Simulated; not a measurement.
## Short convergence ladders for Sr4As2O (I4mm, 7 atoms in the cell)

```yaml
crystal:
  lattice:
    - [-2.43616, 2.43616, 8.19896]
    - [2.43616, -2.43616, 8.19896]
    - [2.43616, 2.43616, -8.19896]
  atoms:
    - { symbol: Sr, position: [0.67636, 0.67636, 0.00000] }
    - { symbol: Sr, position: [0.32669, 0.32669, 0.00000] }
    - { symbol: Sr, position: [0.50000, 0.00000, 0.50000] }
    - { symbol: Sr, position: [0.00000, 0.50000, 0.50000] }
    - { symbol: As, position: [0.86417, 0.86417, 0.00000] }
    - { symbol: As, position: [0.13583, 0.13583, 0.00000] }
    - { symbol: O, position: [0.50000, 0.50000, 0.00000] }
```

Base method: PBEsol, default PAW files made with PBE (plane waves).

Base settings: basis.ecutwfc = 420 eV; kpoints.mp_grid.grid = 3 3 3; hamiltonian.xc = pbesol; hamiltonian.pseudopotentials = {kind: paw} (the program's default PAW files); scf.occupations.method = fermi_dirac; scf.occupations.width = 0.02 eV.

The count of work is k-points × plane waves × bands × iterations; it is no time. 

**The cutoff for other potential files**

Level: DFT, PBEsol, plane waves, harder PAW files (source: dft) made with PBE.

In this ladder: hamiltonian.pseudopotentials = {kind: paw, source: dft}.

The second cell is the first with its lattice scaled by 0.98.

The mesh stays at the base's, so the ladder's end is converged at best in this setting alone.

The first pressure column holds the program's estimate of the finite-basis (Pulay) stress, which hides part of the cutoff error; the other is without it.

Only quantities that move along the ladder and can be compared are tabulated.

| basis.ecutwfc | free energy less the last step's (meV/atom) | energy of the compressed cell less the first (meV/atom) | pressure (GPa) | pressure without the Pulay estimate (GPa) | count of work / last |
|---|---|---|---|---|---|
| 420 eV | 288.00 | -3.02 | -1.82 | -8.57 | 0.11 |
| 510 eV | 79.15 | -5.12 | -1.89 | -4.17 | 0.14 |
| 650 eV | 8.56 | -5.07 | -1.90 | -2.28 | 0.20 |
| 790 eV | 0.62 | -5.01 | -1.91 | -1.94 | 0.27 |
| 930 eV | 0.16 | -5.01 | -1.91 | -1.91 | 0.35 |
| 1115 eV | 0.11 | -5.01 | -1.91 | -1.91 | 0.46 |
| 1395 eV | 0.05 | -5.01 | -1.91 | -1.91 | 0.65 |
| 1860 eV | 0.00 | -5.01 | -1.91 | -1.91 | 1.0 |

Coarsest basis.ecutwfc that holds the pressure within 0.05 GPa of the last step, with all finer ones: 510 eV, at 0.14 of the last step's count of work; the step before is off by 0.09 GPa.

Coarsest basis.ecutwfc that holds the pressure without the Pulay estimate within 1 GPa of the last step, with all finer ones: 650 eV, at 0.20 of the last step's count of work; the step before is off by 2.3 GPa.

Coarsest basis.ecutwfc that holds the energy of the compressed cell less the first within 0.5 meV/atom of the last step, with all finer ones: 510 eV, at 0.14 of the last step's count of work; the step before is off by 2.0 meV/atom.

The energy difference between the two cells stays within 1 meV/atom of the last step's from 510 eV on, the total only from 790 eV on: much of the error is common to both cells and cancels.

At the lowest cutoff the pressure without the Pulay estimate lies 6.7 GPa under the last step's, the usual sign of Pulay stress in an incomplete plane-wave basis.

**The relaxed cell against the cutoff**

On Sr4As2O (I4/mmm, 7 atoms in the cell): atoms on their sites.

In this ladder: relax = cell and atoms.

The mesh stays at the base's, so the ladder's end is converged at best in this setting alone.

Only quantities that move along the ladder and can be compared are tabulated.

```tsv
basis.ecutwfc	relaxed volume (Å³/atom)	relaxation steps
210 eV	26.574	26
250 eV	26.746	19
295 eV	26.725	9
355 eV	26.692	7
420 eV	26.714	5
505 eV	26.701	5
630 eV	26.701	5
840 eV	26.700	5
```

Coarsest basis.ecutwfc that holds the relaxed volume within 0.027 Å³/atom of the last step, with all finer ones: 295 eV; the step before is off by 0.046 Å³/atom.

At the lowest cutoff the cell relaxes to a volume 0.5 % smaller than at the highest. The program relaxes on a stress corrected for the finite basis.

On the base run: the starting cell comes from a database of computed structures (which also holds hypothetical and non-ambient phases and stackings), without a prior relaxation at this level. Its lattice was rescaled by up to half a per cent. One atom was moved a little off its site on purpose.

Keys are those of the program.
